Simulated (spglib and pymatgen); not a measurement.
Sm2Si3Pt in Imm2

Space group Imm2 (No. 44); a = 4.066 Å, b = 4.196 Å, c = 14.232 Å, α = β = γ = 90.00°

```json
[
 {"atom": "Sm", "site": "2a", "symmetry": "mm2", "x": "0.0000", "y": "0.0000", "z": "0.8720"},
 {"atom": "Sm", "site": "2b", "symmetry": "mm2", "x": "0.0000", "y": "0.5000", "z": "0.1275"},
 {"atom": "Si", "site": "2a", "symmetry": "mm2", "x": "0.0000", "y": "0.0000", "z": "0.2946"},
 {"atom": "Si", "site": "2a", "symmetry": "mm2", "x": "0.0000", "y": "0.0000", "z": "0.4597"},
 {"atom": "Si", "site": "2b", "symmetry": "mm2", "x": "0.5000", "y": "0.0000", "z": "0.2056"},
 {"atom": "Pt", "site": "2b", "symmetry": "mm2", "x": "0.5000", "y": "0.0000", "z": "0.0406"}
]
```

Task: Describe the stacking of atomic layers parallel to (100) and the surface mesh of an ideal cut.

Result: Surface mesh 4.196 Å × 14.232 Å, angle 90.0°, area 59.72 Å². The stacking repeats (up to a lateral shift) every 2.033 Å. Layers (atoms within 0.1 Å grouped), per mesh:

| layer | height (Å) | atoms | gap to next (Å) |
|---|---|---|---|
| 1 | 0.00 | Pt Si3 Sm2 | 2.03 |

Coordinates from mp-1219183 of the Materials Project (computed, not measured). By spglib and pymatgen, symprec 0.01 Å.
